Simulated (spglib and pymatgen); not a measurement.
Simulated powder pattern, Fe Kα, λ = 1.93735 Å (kinematic, ideal powder, no thermal factors, no anomalous dispersion; the 14 strongest lines at most, above 1 %, up to 2θ = 90°):

| 2θ (°) | I/Imax (%) |
|---|---|
| 23.55 | 6.6 |
| 32.38 | 26 |
| 38.55 | 18 |
| 43.06 | 6.9 |
| 47.31 | 18 |
| 48.17 | 16 |
| 49.66 | 100 |
| 57.84 | 15 |
| 62.53 | 31 |
| 69.82 | 9.3 |
| 72.19 | 6.4 |
| 81.99 | 8.2 |
| 82.63 | 15 |
| 83.34 | 5.8 |

**Question.** Pick the candidate that matches the pattern.
A) HfCuGeAs, P4/nmm, origin choice 1 (No. 129), a = b = 3.7329 Å, c = 9.4947 Å, α = β = γ = 90.00°
B) ZrCuGeAs, P4/nmm, origin choice 1 (No. 129), a = b = 3.7182 Å, c = 9.6364 Å, α = β = γ = 90.00°
C) HfCuSiAs, P4/nmm, origin choice 1 (No. 129), a = b = 3.6546 Å, c = 9.5715 Å, α = β = γ = 90.00°

**Answer.** A, HfCuGeAs, P4/nmm, origin choice 1 (No. 129), a = b = 3.7329 Å, c = 9.4947 Å, α = β = γ = 90.00°

Other candidates: ZrCuGeAs, DFT-relaxed, Materials Project mp-1078698; HfCuSiAs, DFT-relaxed, Materials Project mp-1079332.

Structure: Materials Project mp-1080723, relaxed with DFT. By spglib and pymatgen, symprec 0.01 Å.
